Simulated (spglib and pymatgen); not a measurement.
# WSCl4 in P-1

Space group P-1 (No. 2); a = 6.7087 Å, b = 7.9466 Å, c = 8.0722 Å, α = 101.24°, β = 94.14°, γ = 93.26°

```json
[
 {"atom": "W", "site": "2i", "symmetry": "1", "x": "0.1416", "y": "0.2127", "z": "0.7601"},
 {"atom": "S", "site": "2i", "symmetry": "1", "x": "0.6797", "y": "0.7291", "z": "0.0082"},
 {"atom": "Cl", "site": "2i", "symmetry": "1", "x": "0.1705", "y": "0.8583", "z": "0.1613"},
 {"atom": "Cl", "site": "2i", "symmetry": "1", "x": "0.8326", "y": "0.0790", "z": "0.3292"},
 {"atom": "Cl", "site": "2i", "symmetry": "1", "x": "0.3611", "y": "0.2535", "z": "0.5635"},
 {"atom": "Cl", "site": "2i", "symmetry": "1", "x": "0.0189", "y": "0.4695", "z": "0.7271"}
]
```

Q: List all atoms of the conventional cell.

A: 12 atoms, in fractional coordinates:

```csv
atom,x,y,z
W,0.1416,0.2127,0.7601
W,0.8584,0.7873,0.2399
S,0.3203,0.2709,0.9918
S,0.6797,0.7291,0.0082
Cl,0.1705,0.8583,0.1613
Cl,0.8295,0.1417,0.8387
Cl,0.1674,0.9210,0.6708
Cl,0.8326,0.0790,0.3292
Cl,0.3611,0.2535,0.5635
Cl,0.6389,0.7465,0.4365
Cl,0.0189,0.4695,0.7271
Cl,0.9811,0.5305,0.2729
```

Structure: Materials Project mp-756473, relaxed with DFT. Analysis: spglib and pymatgen, 0.01 Å.
